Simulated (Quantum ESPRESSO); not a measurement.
Field gradients of BeF$_{2}$ from a PBE PAW density (pw.x of a modified build of Quantum ESPRESSO, JTH datasets) with the all-electron reconstruction of Petrilli and co-workers. The input of pw.x:

```
&CONTROL
  calculation = 'scf'
  prefix = 'x'
  pseudo_dir = './pseudo'
  outdir = './out'
  tprnfor = .true.
/
&SYSTEM
  ibrav = 0
  nat = 9
  ntyp = 2
  ecutwfc = 45
  ecutrho = 180
  occupations = 'fixed'
  nbnd = 31
/
&ELECTRONS
  conv_thr = 1e-11
/
ATOMIC_SPECIES
Be 9.012 Be.GGA_PBE-JTH.UPF
F 18.998 F.GGA_PBE-JTH.UPF
CELL_PARAMETERS angstrom
    4.865039900222     0.000000000000     0.000000000000
   -2.432519950111     4.213248144017     0.000000000000
    0.000000000000     0.000000000000     5.332340000000
ATOMIC_POSITIONS crystal
Be     0.000000000000     0.500000000000     0.666667000000
Be     0.500000000000     0.000000000000     0.000000333333
Be     0.500000000000     0.500000000000     0.333333666667
F      0.790630000000     0.581260000000     0.500000333333
F      0.209370000000     0.790630000000     0.833333666667
F      0.418740000000     0.209370000000     0.166667000000
F      0.209370000000     0.418740000000     0.500000333333
F      0.790630000000     0.209370000000     0.833333666667
F      0.581260000000     0.790630000000     0.166667000000
K_POINTS automatic
5 5 4 0 0 0
```
Geometry: a computed entry of the Materials Project; it was not checked against measured cells. It is BeF2 in P6₂22; whether this form has been observed was not checked. Stability against distortions was not tested.

Vzz is the sum of three terms, each taken along its main axis: the smooth valence density, the ions (nucleus and frozen core) with the augmentation charges of all other spheres, and the all-electron minus smooth density in the atom's own sphere. The split hangs on the datasets.  Cores are frozen. Against all-electron runs on small test molecules, this scheme's |Vzz| missed by −6 to +4 % (−29 % in KF) on F.

```
site                        smooth valence density  ions and other spheres  own sphere  Vzz (a.u.)
--------------------------  ----------------------  ----------------------  ----------  ----------
F (atoms 4, 5, 6, 7, 8, 9)                  -0.350                   0.561         [?]         [?]
```

What belongs in the gaps?


- F (atoms 4, 5, 6, 7, 8, 9), own sphere: 0.949
- F (atoms 4, 5, 6, 7, 8, 9), Vzz (a.u.): 1.160
